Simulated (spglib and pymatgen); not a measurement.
Space group P-4m2 (No. 115); a = 4.500 Å, b = 4.500 Å, c = 6.326 Å, α = 90.00°, β = 90.00°, γ = 90.00°

```
atom  site  symmetry       x       y       z
----  ----  --------  ------  ------  ------
Cd      2g      2mm.  0.0000  0.5000  0.2323
Te      1d      -4m2  0.0000  0.0000  0.5000
Se      1b      -4m2  0.5000  0.5000  0.0000
```

In a 2×2×2 supercell of the conventional cell, repeated periodically, the Se atom at (0.5000, 0.5000, 0.0000) of the first cell is removed; no atom relaxes.

**Question.** Which space group has the crystal after this change?

**Answer.** Tetragonal, point group -42m (order 8, from 8), Pearson symbol tP31. Sites in one of the equivalent settings:

Space group P-4m2 (No. 115); a = b = 9.000 Å, c = 12.653 Å, α = β = γ = 90.00°

| atom | site | symmetry | x | y | z |
|---|---|---|---|---|---|
| Cd | 4j | .m. | 0.0000 | 0.2500 | 0.3838 |
| Cd | 4j | .m. | 0.2500 | 0.0000 | 0.1162 |
| Cd | 4k | .m. | 0.5000 | 0.2500 | 0.3838 |
| Cd | 4k | .m. | 0.2500 | 0.5000 | 0.1162 |
| Te | 8l | 1 | 0.2500 | 0.2500 | 0.2500 |
| Se | 1d | -4m2 | 0.0000 | 0.0000 | 0.5000 |
| Se | 2g | 2mm. | 0.0000 | 0.5000 | 0.0000 |
| Se | 2g | 2mm. | 0.0000 | 0.5000 | 0.5000 |
| Se | 1b | -4m2 | 0.5000 | 0.5000 | 0.0000 |
| Se | 1c | -4m2 | 0.5000 | 0.5000 | 0.5000 |

The structure is the DFT-relaxed one (GGA, GGA+U or r2SCAN) of Materials Project entry mp-1226952. By spglib and pymatgen, symprec 0.01 Å.
